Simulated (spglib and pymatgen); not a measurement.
Space group P4/mmm (No. 123); a = b = 4.1464 Å, c = 8.2949 Å, α = β = γ = 90.00°

| atom | site | symmetry | x | y | z |
|---|---|---|---|---|---|
| Ba | 1c | 4/mmm | 0.5000 | 0.5000 | 0.0000 |
| Sr | 1d | 4/mmm | 0.5000 | 0.5000 | 0.5000 |
| Sn | 2g | 4mm | 0.0000 | 0.0000 | 0.2528 |
| O | 1a | 4/mmm | 0.0000 | 0.0000 | 0.0000 |
| O | 1b | 4/mmm | 0.0000 | 0.0000 | 0.5000 |
| O | 4i | 2mm. | 0.0000 | 0.5000 | 0.2567 |

**Question.** Expand the sites to the full conventional cell.

**Answer.** 10 atoms, in fractional coordinates:

| atom | x | y | z |
|---|---|---|---|
| Ba | 0.5000 | 0.5000 | 0.0000 |
| Sr | 0.5000 | 0.5000 | 0.5000 |
| Sn | 0.0000 | 0.0000 | 0.2528 |
| Sn | 0.0000 | 0.0000 | 0.7472 |
| O | 0.0000 | 0.0000 | 0.0000 |
| O | 0.0000 | 0.0000 | 0.5000 |
| O | 0.0000 | 0.5000 | 0.2567 |
| O | 0.0000 | 0.5000 | 0.7433 |
| O | 0.5000 | 0.0000 | 0.2567 |
| O | 0.5000 | 0.0000 | 0.7433 |

Coordinates from mp-1227742 of the Materials Project (computed, not measured). By spglib and pymatgen, symprec 0.01 Å.
